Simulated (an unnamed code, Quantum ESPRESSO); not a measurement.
# Band offsets of the CuCl/Si(110) superlattice, 5 + 5 layers, a = 5.336 Å, part 3 of 8

Aim: valence and conduction offsets of the CuCl/Si(110) superlattice, 5 + 5 layers, a = 5.336 Å from the line-up of mean potentials.

Quantum ESPRESSO 7.5; plane-wave DFT, LDA, GBRV ultrasoft pseudopotentials; cross-check by the unnamed code with PAW datasets.

So far. Step 3 (Ground state of bulk CuCl): The run needed 14 iterations to bring the estimated error under 1e-07 Ry.

## Step 4: Bands along a path of bulk CuCl

The density is frozen and the levels are solved along a path.

The input, a.bands.in:

```
&control
  prefix = 'a.bands'
  outdir = './out'
  pseudo_dir = './pseudo'
  calculation = 'bands'
/
&system
  ibrav = 0
  nat = 4
  ntyp = 2
  ecutwfc = 40
  ecutrho = 200
  occupations = 'smearing'
  smearing = 'fd'
  degauss = 0.002
  nbnd = 34
/
&electrons
  conv_thr = 1e-07
  mixing_beta = 0.5
  electron_maxstep = 120
/
ATOMIC_SPECIES
  Cu  63.5460  cu_lda_v1.2.uspp.F.UPF
  Cl  35.4500  cl_lda_v1.4.uspp.F.UPF
CELL_PARAMETERS angstrom
  5.33600000000000 0.00000000000000 0.00000000000000
  0.00000000000000 3.77312178441142 0.00000000000000
  0.00000000000000 0.00000000000000 3.77312178441142
ATOMIC_POSITIONS crystal
  Cu  0.000000000000 0.000000000000 0.000000000000
  Cl  0.250000000000 0.500000000000 0.000000000000
  Cu  0.500000000000 0.500000000000 0.500000000000
  Cl  0.750000000000 0.000000000000 0.500000000000
K_POINTS crystal_b
6
  0.0000000000 0.0000000000 0.0000000000 20
  1.0000000000 0.0000000000 0.0000000000 1
  0.0000000000 0.0000000000 0.0000000000 20
  0.5000000000 0.0000000000 0.5000000000 1
  0.0000000000 0.0000000000 0.0000000000 20
  0.0000000000 0.5000000000 0.5000000000 1
```

Command:

```
$ cp -r out/a.save out/a.bands.save
$ cp out/a.xml out/a.bands.xml
$ OMP_NUM_THREADS=1 mpirun -n 4 pw.x -nk 4 -in a.bands.in > a.bands.out
```

Output:

```text
[banner, memory and clock lines left out]
Program PWSCF v.7.5 starts

          URL

     Atomic positions and unit cell read from directory:
     ./out/a.bands.save/

     Found identity + ( -0.5000 -0.5000 -0.5000) symmetry
     This is a supercell, fractional translations are disabled
     Message from routine setup:
     using ibrav=0 with symmetry is DISCOURAGED, use correct ibrav instead

     G-vector sticks info

     bravais-lattice index     =            0
     lattice parameter (alat)  =      10.0836  a.u.
     unit-cell volume          =     512.6419 (a.u.)^3
     number of atoms/cell      =            4
     number of atomic types    =            2
     number of electrons       =        52.00
     number of Kohn-Sham states=           34
     kinetic-energy cutoff     =      40.0000  Ry
     charge density cutoff     =     200.0000  Ry
     Exchange-correlation=  SLA  PZ   NOGX NOGC
                           (   1   1   0   0   0   0   0)

     celldm(1)=  10.083579  celldm(2)=   0.000000  celldm(3)=   0.000000
     celldm(4)=   0.000000  celldm(5)=   0.000000  celldm(6)=   0.000000

     crystal axes: (cart. coord. in units of alat)
               a(1) = (   1.000000   0.000000   0.000000 )
               a(2) = (   0.000000   0.707107   0.000000 )
               a(3) = (   0.000000   0.000000   0.707107 )

     reciprocal axes: (cart. coord. in units 2 pi/alat)
               b(1) = (  1.000000  0.000000  0.000000 )
               b(2) = (  0.000000  1.414214  0.000000 )
               b(3) = (  0.000000  0.000000  1.414214 )

     PseudoPot. # 1 for Cu read from file:
     ./pseudo/cu_lda_v1.2.uspp.F.UPF
     Pseudo is Ultrasoft + core correction, Zval = 19.0
     Generated by new atomic code, or converted to UPF format
     Using radial grid of  867 points,  6 beta functions with:
                l(1) =   0
                l(2) =   0
                l(3) =   1
                l(4) =   1
                l(5) =   2
                l(6) =   2
     Q(r) pseudized with  8 coefficients,  rinner =    1.150   1.150   1.150
                                                       1.150   1.150

     PseudoPot. # 2 for Cl read from file:
     ./pseudo/cl_lda_v1.4.uspp.F.UPF
     Pseudo is Ultrasoft + core correction, Zval =  7.0
     Generated by new atomic code, or converted to UPF format
     Using radial grid of  909 points,  6 beta functions with:
                l(1) =   0
                l(2) =   0
                l(3) =   1
                l(4) =   1
                l(5) =   2
                l(6) =   2
     Q(r) pseudized with  8 coefficients,  rinner =    1.300   1.300   1.300
                                                       1.300   1.300

     atomic species   valence    mass     pseudopotential
     Cu               19.00    63.54600     Cu( 1.00)
     Cl                7.00    35.45000     Cl( 1.00)

      8 Sym. Ops. (no inversion) found

   Cartesian axes

     site n.     atom                  positions (alat units)
         1        Cu     tau(   1) = (   0.0000000   0.0000000   0.0000000  )
         2        Cl     tau(   2) = (   0.2500000   0.3535534   0.0000000  )
         3        Cu     tau(   3) = (   0.5000000   0.3535534   0.3535534  )
         4        Cl     tau(   4) = (   0.7500000   0.0000000   0.3535534  )

     number of k points=    63  Fermi-Dirac smearing, width (Ry)=  0.0020
                       cart. coord. in units 2pi/alat
        k(    1) = (   0.0000000   0.0000000   0.0000000), wk =   0.0317460
        k(    2) = (   0.0500000   0.0000000   0.0000000), wk =   0.0317460
        k(    3) = (   0.1000000   0.0000000   0.0000000), wk =   0.0317460
        k(    4) = (   0.1500000   0.0000000   0.0000000), wk =   0.0317460
        k(    5) = (   0.2000000   0.0000000   0.0000000), wk =   0.0317460
        k(    6) = (   0.2500000   0.0000000   0.0000000), wk =   0.0317460
        k(    7) = (   0.3000000   0.0000000   0.0000000), wk =   0.0317460
        k(    8) = (   0.3500000   0.0000000   0.0000000), wk =   0.0317460
        k(    9) = (   0.4000000   0.0000000   0.0000000), wk =   0.0317460
        k(   10) = (   0.4500000   0.0000000   0.0000000), wk =   0.0317460
        k(   11) = (   0.5000000   0.0000000   0.0000000), wk =   0.0317460
        k(   12) = (   0.5500000   0.0000000   0.0000000), wk =   0.0317460
        k(   13) = (   0.6000000   0.0000000   0.0000000), wk =   0.0317460
        k(   14) = (   0.6500000   0.0000000   0.0000000), wk =   0.0317460
        k(   15) = (   0.7000000   0.0000000   0.0000000), wk =   0.0317460
        k(   16) = (   0.7500000   0.0000000   0.0000000), wk =   0.0317460
        k(   17) = (   0.8000000   0.0000000   0.0000000), wk =   0.0317460
        k(   18) = (   0.8500000   0.0000000   0.0000000), wk =   0.0317460
        k(   19) = (   0.9000000   0.0000000   0.0000000), wk =   0.0317460
        k(   20) = (   0.9500000   0.0000000   0.0000000), wk =   0.0317460
        k(   21) = (   1.0000000   0.0000000   0.0000000), wk =   0.0317460
        k(   22) = (   0.0000000   0.0000000   0.0000000), wk =   0.0317460
        k(   23) = (   0.0250000   0.0000000   0.0353553), wk =   0.0317460
        k(   24) = (   0.0500000   0.0000000   0.0707107), wk =   0.0317460
        k(   25) = (   0.0750000   0.0000000   0.1060660), wk =   0.0317460
        k(   26) = (   0.1000000   0.0000000   0.1414214), wk =   0.0317460
        k(   27) = (   0.1250000   0.0000000   0.1767767), wk =   0.0317460
        k(   28) = (   0.1500000   0.0000000   0.2121320), wk =   0.0317460
        k(   29) = (   0.1750000   0.0000000   0.2474874), wk =   0.0317460
        k(   30) = (   0.2000000   0.0000000   0.2828427), wk =   0.0317460
        k(   31) = (   0.2250000   0.0000000   0.3181981), wk =   0.0317460
        k(   32) = (   0.2500000   0.0000000   0.3535534), wk =   0.0317460
        k(   33) = (   0.2750000   0.0000000   0.3889087), wk =   0.0317460
        k(   34) = (   0.3000000   0.0000000   0.4242641), wk =   0.0317460
        k(   35) = (   0.3250000   0.0000000   0.4596194), wk =   0.0317460
        k(   36) = (   0.3500000   0.0000000   0.4949747), wk =   0.0317460
        k(   37) = (   0.3750000   0.0000000   0.5303301), wk =   0.0317460
        k(   38) = (   0.4000000   0.0000000   0.5656854), wk =   0.0317460
        k(   39) = (   0.4250000   0.0000000   0.6010408), wk =   0.0317460
        k(   40) = (   0.4500000   0.0000000   0.6363961), wk =   0.0317460
        k(   41) = (   0.4750000   0.0000000   0.6717514), wk =   0.0317460
        k(   42) = (   0.5000000   0.0000000   0.7071068), wk =   0.0317460
        k(   43) = (   0.0000000   0.0000000   0.0000000), wk =   0.0317460
[...]
14.3691  14.3691

          k = 0.0000 0.0000 0.0000 (  2173 PWs)   bands (ev):

  -103.0318-103.0309 -60.9208 -60.9206 -60.9206 -60.9197 -60.9196 -60.9196
    -9.7296  -9.0409   0.5454   2.1946   2.1946   2.2878   2.2879   2.2879
     5.4861   5.6416   5.6416   5.7620   5.8470   6.0713   6.0713   7.3393
     7.3394   7.3394   7.8008  10.6170  11.7592  13.9028  13.9028  13.9028
    16.1364  18.4427

          k = 0.0000 0.0354 0.0354 (  2177 PWs)   bands (ev):

  -103.0318-103.0309 -60.9208 -60.9206 -60.9206 -60.9197 -60.9196 -60.9196
    -9.7257  -9.0408   0.5531   2.1816   2.1924   2.2715   2.2871   2.2872
     5.4843   5.6389   5.6428   5.7517   5.8430   6.0708   6.0887   7.2994
     7.3297   7.3298   7.8674  10.6448  11.7766  13.8693  13.9207  13.9207
    16.1116  18.2956

          k = 0.0000 0.0707 0.0707 (  2193 PWs)   bands (ev):

  -103.0318-103.0309 -60.9208 -60.9206 -60.9206 -60.9197 -60.9197 -60.9196
    -9.7140  -9.0405   0.5763   2.1433   2.1860   2.2236   2.2850   2.2850
     5.4791   5.6309   5.6465   5.7238   5.8371   6.0693   6.1316   7.2174
     7.3013   7.3013   8.0278  10.7275  11.8279  13.7728  13.9740  13.9741
    16.0394  17.9359

          k = 0.0000 0.1061 0.1061 (  2190 PWs)   bands (ev):

  -103.0318-103.0309 -60.9208 -60.9206 -60.9206 -60.9197 -60.9197 -60.9197
    -9.6948  -9.0402   0.6145   2.0818   2.1474   2.1760   2.2816   2.2816
     5.4711   5.6181   5.6526   5.6873   5.8337   6.0672   6.1854   7.1308
     7.2553   7.2553   8.2398  10.8621  11.9109  13.6242  14.0620  14.0620
    15.9257  17.4746

          k = 0.0000 0.1414 0.1414 (  2184 PWs)   bands (ev):

  -103.0318-103.0309 -60.9208 -60.9206 -60.9206 -60.9197 -60.9197 -60.9197
    -9.6684  -9.0397   0.6672   2.0001   2.0478   2.1634   2.2770   2.2771
     5.4613   5.6007   5.6500   5.6610   5.8323   6.0647   6.2411   7.0499
     7.1937   7.1937   8.4856  11.0440  12.0212  13.4374  14.1830  14.1830
    15.7793  16.9718

          k = 0.0000 0.1768 0.1768 (  2176 PWs)   bands (ev):

  -103.0318-103.0309 -60.9208 -60.9206 -60.9206 -60.9197 -60.9197 -60.9197
    -9.6354  -9.0392   0.7334   1.9022   1.9303   2.1496   2.2715   2.2715
     5.4507   5.5795   5.6165   5.6714   5.8318   6.0620   6.2933   6.9752
     7.1190   7.1190   8.7559  11.2663  12.1524  13.2265  14.3353  14.3354
    15.6111  16.4601

          k = 0.0000 0.2121 0.2121 (  2188 PWs)   bands (ev):

  -103.0318-103.0309 -60.9207 -60.9206 -60.9206 -60.9197 -60.9197 -60.9197
    -9.5965  -9.0387   0.8117   1.7926   1.8004   2.1359   2.2651   2.2651
     5.4405   5.5553   5.5884   5.6835   5.8319   6.0594   6.3390   6.9044
     7.0339   7.0339   9.0424  11.5188  12.2954  13.0042  14.5170  14.5170
    15.4338  15.9620

          k = 0.0000 0.2475 0.2475 (  2190 PWs)   bands (ev):

  -103.0318-103.0309 -60.9207 -60.9207 -60.9206 -60.9197 -60.9197 -60.9197
    -9.5524  -9.0382   0.8999   1.6635   1.6767   2.1235   2.2581   2.2581
     5.4316   5.5291   5.5665   5.6972   5.8321   6.0572   6.3760   6.8344
     6.9413   6.9413   9.3365  11.7858  12.4379  12.7811  14.7259  14.7259
    15.2626  15.4998

          k = 0.0000 0.2828 0.2828 (  2190 PWs)   bands (ev):

  -103.0318-103.0309 -60.9207 -60.9207 -60.9207 -60.9198 -60.9198 -60.9197
    -9.5041  -9.0378   0.9936   1.5243   1.5613   2.1138   2.2507   2.2508
     5.4246   5.5021   5.5510   5.7120   5.8323   6.0555   6.4032   6.7626
     6.8440   6.8440   9.6285  12.0409  12.5630  12.5666  14.9602  14.9602
    15.1035  15.1160

          k = 0.0000 0.3182 0.3182 (  2194 PWs)   bands (ev):

  -103.0318-103.0309 -60.9207 -60.9207 -60.9207 -60.9198 -60.9198 -60.9197
    -9.4526  -9.0376   1.0812   1.3864   1.4599   2.1075   2.2432   2.2432
     5.4203   5.4753   5.5417   5.7276   5.8325   6.0544   6.4198   6.6866
     6.7447   6.7447   9.9065  12.2386  12.3689  12.6507  14.8206  15.0151
    15.2179  15.2179

          k = 0.0000 0.3536 0.3536 (  2178 PWs)   bands (ev):

  -103.0318-103.0309 -60.9208 -60.9207 -60.9207 -60.9198 -60.9198 -60.9197
    -9.3992  -9.0375   1.1250   1.2532   1.4115   2.1054   2.2357   2.2358
     5.4188   5.4502   5.5386   5.7437   5.8326   6.0541   6.4253   6.6049
     6.6459   6.6459  10.1574  12.1959  12.3162  12.6827  14.7145  14.9788
    15.4972  15.4972

          k = 0.0000 0.3889 0.3889 (  2194 PWs)   bands (ev):

  -103.0318-103.0309 -60.9208 -60.9207 -60.9207 -60.9198 -60.9198 -60.9197
    -9.3452  -9.0376   1.0812   1.1272   1.4599   2.1075   2.2286   2.2286
     5.4203   5.4281   5.5417   5.7597   5.8325   6.0544   6.4198   6.5169
     6.5499   6.5499  10.3666  12.0545  12.2386  12.6507  14.8206  15.0151
    15.4998  15.7962

          k = 0.0000 0.4243 0.4243 (  2198 PWs)   bands (ev):

  -103.0318-103.0309 -60.9208 -60.9208 -60.9206 -60.9199 -60.9198 -60.9197
    -9.2917  -9.0378   0.9936   1.0106   1.5613   2.1138   2.2218   2.2219
     5.4103   5.4246   5.5510   5.7755   5.8323   6.0555   6.4032   6.4225
     6.4587   6.4587  10.5221  11.9497  12.0409  12.5630  15.1035  15.1161
    15.4152  16.1129

          k = 0.0000 0.4596 0.4596 (  2174 PWs)   bands (ev):

  -103.0318-103.0309 -60.9208 -60.9208 -60.9206 -60.9199 -60.9199 -60.9197
    -9.2403  -9.0382   0.9000   0.9050   1.6767   2.1235   2.2157   2.2157
     5.3983   5.4316   5.5665   5.7904   5.8321   6.0572   6.3230   6.3741
     6.3742   6.3760  10.6190  11.7858  11.8809  12.4379  15.2626  15.4064
    15.4998  16.4449

          k = 0.0000 0.4950 0.4950 (  2184 PWs)   bands (ev):

  -103.0318-103.0309 -60.9209 -60.9208 -60.9206 -60.9199 -60.9199 -60.9197
    -9.1923  -9.0387   0.8116   0.8118   1.7926   2.1359   2.2102   2.2102
     5.3930   5.4405   5.5884   5.8043   5.8319   6.0594   6.2203   6.2977
     6.2978   6.3390  10.6644  11.5188  11.8400  12.2954  15.4338  15.4661
    15.9620  16.7890

          k = 0.0000 0.5303 0.5303 (  2184 PWs)   bands (ev):

  -103.0318-103.0309 -60.9209 -60.9208 -60.9206 -60.9199 -60.9199 -60.9197
    -9.1491  -9.0392   0.7313   0.7334   1.9021   2.1496   2.2055   2.2055
     5.3957   5.4508   5.6165   5.8166   5.8318   6.0619   6.1172   6.2308
     6.2309   6.2933  10.6738  11.2663  11.8153  12.1524  15.5797  15.6111
    16.4601  17.1408

          k = 0.0000 0.5657 0.5657 (  2188 PWs)   bands (ev):

  -103.0318-103.0309 -60.9209 -60.9209 -60.9206 -60.9199 -60.9199 -60.9197
    -9.1117  -9.0397   0.6649   0.6672   2.0000   2.1634   2.2016   2.2016
     5.4068   5.4613   5.6500   5.8272   5.8323   6.0170   6.0646   6.1746
     6.1746   6.2411  10.6639  11.0441  11.7975  12.0212  15.7256  15.7793
    16.9718  17.4927

          k = 0.0000 0.6010 0.6010 (  2190 PWs)   bands (ev):

  -103.0318-103.0309 -60.9209 -60.9209 -60.9206 -60.9199 -60.9199 -60.9197
    -9.0815  -9.0402   0.6129   0.6145   2.0817   2.1760   2.1986   2.1986
     5.4259   5.4712   5.6872   5.8337   5.8357   5.9239   6.0672   6.1299
     6.1299   6.1854  10.6473  10.8621  11.7826  11.9109  15.8784  15.9257
    17.4746  17.8319

          k = 0.0000 0.6364 0.6364 (  2208 PWs)   bands (ev):

  -103.0318-103.0309 -60.9209 -60.9209 -60.9206 -60.9199 -60.9199 -60.9197
    -9.0592  -9.0405   0.5755   0.5763   2.1433   2.1860   2.1964   2.1964
     5.4508   5.4791   5.7238   5.8371   5.8419   5.8434   6.0693   6.0975
     6.0975   6.1316  10.6315  10.7275  11.7703  11.8279  16.0123  16.0394
    17.9359  18.1343

          k = 0.0000 0.6718 0.6718 (  2212 PWs)   bands (ev):

  -103.0318-103.0309 -60.9209 -60.9209 -60.9206 -60.9199 -60.9199 -60.9197
    -9.0455  -9.0408   0.5529   0.5532   2.1816   2.1924   2.1951   2.1951
     5.4751   5.4844   5.7517   5.7847   5.8430   5.8457   6.0707   6.0778
     6.0778   6.0887  10.6207  10.6448  11.7621  11.7766  16.1039  16.1116
    18.2956  18.3574

          k = 0.0000 0.7071 0.7071 (  2212 PWs)   bands (ev):

  -103.0318-103.0309 -60.9209 -60.9209 -60.9206 -60.9199 -60.9199 -60.9197
    -9.0409  -9.0409   0.5454   0.5454   2.1946   2.1946   2.1946   2.1947
     5.4862   5.4862   5.7619   5.7622   5.8468   5.8472   6.0709   6.0713
     6.0713   6.0715  10.6170  10.6170  11.7591  11.7592  16.1364  16.1364
    18.4427  18.4427

     XML data file, pseudopotentials, collected wavefunctions

```

This step gave:

```
valence top, on the run's zero       : 7.339 eV
conduction bottom, on the run's zero : 7.801 eV
gap by band count                    : 0.4614 eV
```

Band numbers count within the set of bands kept for display; the cell holds two formula units, so the X point along 001 folds onto the zone centre. Electronic bands along the path, in eV, zero at the Fermi level, which the smearing puts inside the gap; v1 is the highest filled band, c1 the lowest empty one:

```tsv
point	v4	v3	v2	v1	c1	c2	c3	c4
L	-0.89	-0.89	-0.89	-0.89	2.56	2.56	6.61	6.61
halfway	-1.21	-1.20	-0.55	-0.55	1.93	3.73	4.97	5.70
Γ	-1.52	-0.25	-0.25	-0.25	0.21	3.02	4.17	6.31
halfway	-1.17	-0.99	-0.95	-0.95	2.57	4.60	4.72	5.09
X	-1.52	-1.52	-1.52	-1.52	3.02	3.02	4.17	4.17
```

## Step 5: Potential by pp.x of bulk CuCl

plot_num = 11 writes the bare and Hartree potential, whose mean serves as the common reference.

The input, a.pot.in:

```
&inputpp
  prefix = 'a'
  outdir = './out'
  filplot = 'a.pot.dat'
  plot_num = 11
/
```

Command:

```
$ OMP_NUM_THREADS=1 mpirun -n 4 pp.x -in a.pot.in > a.pot.out
```

Output:

```text
[banner, memory and clock lines left out]
Program POST-PROC v.7.5 starts

          URL

     ./out/a.save/

     IMPORTANT: XC functional enforced from input :
     Exchange-correlation= PZ
                           (   1   1   0   0   0   0   0)
     Any further DFT definition will be discarded
     Please, verify this is what you really want

     negative rho (up, down):  2.822E-02 0.000E+00

     Calling punch_plot, plot_num =  11
     Writing data to file  a.pot.dat
     Message from routine chdens:
     namelist plot not found or invalid, exiting
```

Electrostatic potential energy of an electron; zero at the Fermi level, which the smearing puts inside the gap. The potential energy, planar mean by z:

```tsv
z (Å)	potential energy, planar mean (eV)
0.00	-12.7
0.21	-10.4
0.31	-8.03
0.52	-2.91
0.73	0.112
0.84	0.732
1.05	0.732
1.26	-1.05
1.36	-2.91
1.57	-8.03
1.78	-12.1
1.89	-12.7
2.10	-10.4
2.31	-5.36
2.41	-2.91
2.62	0.112
2.83	0.934
2.93	0.732
3.14	-1.05
3.35	-5.36
3.46	-8.03
3.67	-12.1
```

## Step 6: Planar and running averages of bulk CuCl

A running mean over one period damps the atomic wiggles and leaves the mean of this pseudopotential's potential.

The input, a.avg.in:

```
1
a.pot.dat
1.0
40
3
7.1301668074
```

Command:

```
$ OMP_NUM_THREADS=1 average.x < a.avg.in > a.avg.out
```

Output:

```text
[banner, memory and clock lines left out]
Program AVERAGE v.7.5 starts

          URL

     Reading header from file  a.pot.dat
     Reading data from file  a.pot.dat
     Output written to file avg.dat

[...]
```

Numbers from this step:

| Item | Value |
| --- | --- |
| average.x's running mean over the crystal, on the run's own zero | 2.596 eV |
| mean potential by an exact Fourier window over the crystal, on the run's own zero | 2.596 eV |

Electrostatic potential energy of an electron; zero at the Fermi level, which the smearing puts inside the gap; window 3.7731 Å. The potential energy, running mean stays at -5.00 eV for z from 0 to 3.68 Å.

(Part 3 of 8 ends here.)

[Logs are printed without paths, hosts, clocks, repeated set-up lines and the standing remarks that a program may print on its own settings, such as how far it seeks lower states.]

[Hosts, paths, dates, database ids (printed as entryN), source tags and the programs' standing remarks are cut or masked in the printed files.]

[Maps of the electrostatic potential energy from the unnamed code leave out the sawtooth potential of an applied field or a dipole correction, so their vacuum need not be flat; planar profiles and work functions include it.]
